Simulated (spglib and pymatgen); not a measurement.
Space group Pmmn, origin choice 1 (No. 59); a = 3.0620 Å, b = 3.9644 Å, c = 7.8708 Å, α = 90.00°, β = 90.00°, γ = 90.00°

```tsv
atom	site	symmetry	x	y	z
Ti	2b	mm2	0.0000	0.5000	0.1041
N	2a	mm2	0.0000	0.0000	0.0607
F	2a	mm2	0.0000	0.0000	0.7246
```

**Question.** Expand the sites to the full conventional cell.

**Answer.** 6 atoms, in fractional coordinates:

```
atom       x       y       z
----  ------  ------  ------
Ti    0.0000  0.5000  0.1041
Ti    0.5000  0.0000  0.8959
N     0.0000  0.0000  0.0607
N     0.5000  0.5000  0.9393
F     0.0000  0.0000  0.7246
F     0.5000  0.5000  0.2754
```

Coordinates from mp-1071956 of the Materials Project (computed, not measured). By spglib and pymatgen, symprec 0.01 Å.
